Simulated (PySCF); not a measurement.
Gas-phase reaction: 2 SnCl3 + 2 SnO2 ⇌ 2 Sn2O2 + 3 Cl2

Energies from PySCF (xtb for GFN2), thermal terms from the rigid-rotor harmonic-oscillator model, ideal gas at 1 bar. † marks an energy on the PBE0/def2-TZVP geometry and frequencies; other levels use their own. MP2 freezes the core. Open shells (unrestricted): SnCl3 (multiplicity 2); the rest are closed-shell singlets. GFN2 has no spin-polarisation term. Sn: scalar-relativistic def2 core potential, no spin-orbit coupling. SnCl3, SnO2, Sn2O2: computed as isolated molecules; such fragments, hydroxides, amides, oligomers or adducts are transient or little studied in the gas. MP2 isn't extrapolated to the basis-set limit.

PBE0/def2-SVP† gives ΔH°(298 K) = -20 kJ.

Task: What do GFN2-xTB, PBE/def2-SVP, MP2/def2-TZVPP† give?

Result: GFN2-xTB: 24 kJ; PBE/def2-SVP: 27 kJ; MP2/def2-TZVPP†: -1 kJ. For scale, ΔH°(298 K) is -20 kJ at this level, -80 kJ at ωB97M-V/def2-TZVP†, and runs from -80 to 59 kJ over the 17 levels computed.
